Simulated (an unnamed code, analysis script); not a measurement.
# Energy of spin spirals in MnPt, part 2 of 2

Spirals are solved in the crystal's own cell at each q. What do they say of the order in MnPt?

unnamed code; PBE, PAW set soft_2.

So far. Step 6 (q = (0, 0, 0.5)): The energy of the cell lies 66.6 meV below that at q = 0, and the largest moment is 3.74 μB against 3.74 μB.

## 7. q = (0.125, 0.125, 0)

Level of this step: unnamed-code DFT, spin spiral by the generalised Bloch theorem, no spin-orbit coupling; PBE, PAW default (unnamed code).

File input.yaml:

```yaml
crystal:
  lattice:
    - [2.83, 0.0, 0.0]
    - [0.0, 2.83, 0.0]
    - [0.0, 0.0, 3.66]
  atoms:
    - { symbol: Mn, position: [0.0, 0.0, 0.0], spin: 3.73, spin_axis: [1.0, 0.0, 0.0] }
    - { symbol: Pt, position: [0.5, 0.5, 0.5] }
kpoints:
  mp_grid: { grid: [16, 16, 12] }
hamiltonian:
  xc: pbe
scf:
  occupations: { method: fermi_dirac, width: 0.05 }
  max_iter: 120
  convergence: { dr2_threshold: 1.0e-08 }
basis:
  ecutwfc: 420.0
magnetization:
  noncollinear: true
  spin_spiral: { q: [0.125, 0.125, 0.0] }
checkpoint:
  read: start
```

Started as:

```sh
dft run input.yaml --threads 1 --pin off --max-ram 2560MiB --backend cpu --events-out ev --progress --plain --runs-dir out
```

Numbers of over 12 decimals in the logs are rounded to 6 here.

The log of the run:

```text
[...]
Crystal: 2 atoms, lattice volume = 29.313 Å³
Basis set: ecut = 420 eV, 545 PW (Γ)
Bands: 42, of which v1, the nominal top of the filled ones, is band 33 counted from 1 (32 counted from 0)
Symmetry: 4 space group operations
k-points: 511 of 3072
[...]
SCF iter   9: F=-16422.533939 eV  HF=-16422.533939 eV  |F-HF|=1.31e-10  |Δ(HF+E_count)|=   2.23e-9  Δρ=1.86e-6  dr2=5.77e-10  dr2_m=3.05e-10  ethr=3.03e-11  |M|=4.06e0 ∫|m|=4.24e0 μB  |m|>n=0.0e0 m-floor=0.0e0 τ_xc=2.9e-2 mc-row=0.0e0  ⟨swp⟩=3.0  Hψ=57122  notcnv=0
SCF 1 converged in 9 iterations: F = -16422.533939 eV  dr2 = 5.77e-10
[...]
SCF converged after 9 iterations
Magnetization: |M| = 4.0587 μB,  M = (+4.0587, +0.0000, +0.0000) μB
Absolute magnetization: 4.2449 μB (∫|m|, with the PAW one-centre terms)
  site 0: m = (+3.7424, +0.0000, +0.0000) μB, |m| = 3.7424 μB  (R = 1.12 Å)
  site 1: m = (+0.2831, +0.0000, +0.0000) μB, |m| = 0.2831 μB  (R = 1.12 Å)
Free energy (F): -16422.533939 eV
[...]
Internal energy: -16422.524264 eV  (E = F + TS)
E sigma→0 (E₀):  -16422.529102 eV
Entropy (-TS):   -0.009675 eV (-4.838 meV/atom)
Fermi energy:    19.563363 eV
[...]
```

It took 2.5 min on 1 thread of Arm Neoverse V2, shared host; peak memory 1.2 GiB.

The energy of the cell lies 68.0 meV below that at q = 0, and the largest moment is 3.74 μB against 3.74 μB.

## 8. q = (0.5, 0.5, 0)

input.yaml, as its differences from that of step 7:

```diff
@@ -20,3 +20,3 @@
   noncollinear: true
-  spin_spiral: { q: [0.125, 0.125, 0.0] }
+  spin_spiral: { q: [0.5, 0.5, 0.0] }
 checkpoint:
```

The log of the run:

```text
[...]
Crystal: 2 atoms, lattice volume = 29.313 Å³
Basis set: ecut = 420 eV, 545 PW (Γ)
Bands: 42, of which v1, the nominal top of the filled ones, is band 33 counted from 1 (32 counted from 0)
Symmetry: 4 space group operations
k-points: 511 of 3072
[...]
Absolute magnetization: 3.9267 μB (∫|m|, with the PAW one-centre terms)
  site 0: m = (+3.7008, -0.0000, +0.0000) μB, |m| = 3.7008 μB  (R = 1.12 Å)
  site 1: m = (+0.0000, +0.0000, +0.0000) μB, |m| = 0.0000 μB  (R = 1.12 Å)
Free energy (F): -16422.812349 eV
[...]
Internal energy: -16422.809928 eV  (E = F + TS)
E sigma→0 (E₀):  -16422.811139 eV
Entropy (-TS):   -0.002421 eV (-1.210 meV/atom)
Fermi energy:    19.869062 eV
[...]
[key lines of the parts left out:]
SCF converged after 10 iterations
Magnetization: |M| = 3.2217 μB,  M = (+3.2217, -0.0000, +0.0000) μB
```

Run time: 3.6 min. Hardware: 1 thread; peak memory 1.2 GiB.

The energy of the cell lies 346 meV below that at q = 0, and the largest moment is 3.70 μB against 3.74 μB.

7 more runs differ from these in the same keys alone and are tabled below.

## 9. The spirals together

```tsv
q (reciprocal lattice)	path length (1/Å)	E(q) − E(0) (meV a magnetic atom)	|m| Mn no. 1 (μB)
(0, 0, 0)	0.000	0.00	3.74
(0, 0.125, 0)	0.278	-37.85	3.74
(0, 0.375, 0)	0.833	-193.79	3.70
(0, 0.5, 0)	1.110	-226.43	3.69
(0.125, 0.5, 0)	1.388	-231.89	3.70
(0.375, 0.5, 0)	1.943	-312.42	3.69
(0.5, 0.5, 0)	2.220	-346.42	3.70
(0.375, 0.375, 0)	2.613	-287.26	3.70
(0.25, 0.25, 0)	3.005	-195.01	3.71
(0.125, 0.125, 0)	3.398	-68.01	3.74
(0, 0, 0)	3.790	0.00	3.74
(0, 0, 0.333)	4.362	-47.11	3.75
(0, 0, 0.5)	4.648	-66.64	3.74
```

## 10. Exchange couplings from E(q)

For rigid moments E(q) is a sum of cosines over neighbour shells, so a fit gives the couplings, and from them an ordering temperature.

E = −Σ J e·e over ordered pairs (each pair twice, J > 0 for parallel moments) is fitted to 11 points (copies by symmetry counted).

The fitted shells:

```tsv
pair	distance (Å)	neighbours a magnetic atom	J (meV)
Mn-Mn	2.83	4	-41.67
Mn-Mn	3.66	2	-16.32
Mn-Mn	4.002	4	-6.984
```

Numbers from this step:

* r.m.s. miss of the fit: 6.445 meV
* ordering temperature, mean field: 1326 K
* wavevector of the mean-field order: 0.5, 0.5, 0.5 reciprocal lattice

The model orders at a finite wavevector, so its net moment stays small and the heat capacity marks the transition.

Classical unit spins, 512 spins, heat-bath sweeps. Value against temperature:

```tsv
temperature (K)	heat capacity (kB a spin)	net moment
159	0.974	0.00758
213	1.03	0.00872
266	1.01	0.0100
320	1.08	0.0113
374	1.14	0.0128
427	1.13	0.0133
481	1.10	0.0138
534	1.16	0.0150
588	1.42	0.0165
642	1.46	0.0166
695	1.48	0.0174
749	1.56	0.0188
802	1.70	0.0196
856	2.28	0.0202
910	1.53	0.0216
963	1.14	0.0213
1017	0.821	0.0216
1071	0.668	0.0230
1124	0.548	0.0231
1178	0.529	0.0245
1231	0.442	0.0252
1285	0.355	0.0254
1339	0.329	0.0258
1392	0.341	0.0250
```

## 11. Outcome

```
lowest point of the path        : q = (0.5, 0.5, 0), -346 meV a magnetic atom from q = 0
highest point                   : 0 meV a magnetic atom
J of the nearest shell          : -41.7 meV
mean-field temperature          : 1326 K
Monte Carlo, heat-capacity peak : 845 K
```

**Reading.** The state at q = (0.5, 0.5, 0) lies 346 meV a magnetic atom below the ferromagnetic start, so that start is not the lowest state; a flat spiral with q made of halves, on one magnetic atom a cell, is a collinear order of a doubled cell. The fitted couplings put a lower state at a point not run, q = (0.5, 0.5, 0.5) and about -399 meV, so the order is not settled by the path. The moments change by at most 2 % from their size at q = 0, so they are nearly rigid. The fit misses by 1.9 % of the energy range, so the shells describe the path well, though few points can't fix distant couplings. Classical Monte Carlo puts the peak at 0.64 of the mean-field value; the small cell shifts the peak somewhat. The temperatures are those of classical unit spins, and mean field runs high. The 12 spiral runs took 38 min of wall time, added up. Energies are free energies at a smearing of 0.05 eV, and with partly filled levels differences shift, at times strongly, as the smearing goes to zero.

Computed beside measured:

| quantity | measured | PBE, PAW set soft_2, Monte Carlo on the fit |
| --- | --- | --- |
| ordering temperature (K) | 970 | 845 (-12.9 %) |

Measured values from arxiv:2003.11569 (2020).

How well it matches: The ordering temperature is off by -12.9 %: fair agreement. No cell relaxation is part of this session.

[Logs and program files are shortened in this print: banners, set-up blocks, solver, clock and traceback lines can be left out without a mark of their own.]

[Logs are printed without paths, hosts, clocks, repeated set-up lines and the standing remarks that a program may print on its own settings, such as how far it seeks lower states.]

[Hosts, paths, dates, database ids (printed as entryN), source tags and the programs' standing remarks are cut or masked in the printed files.]
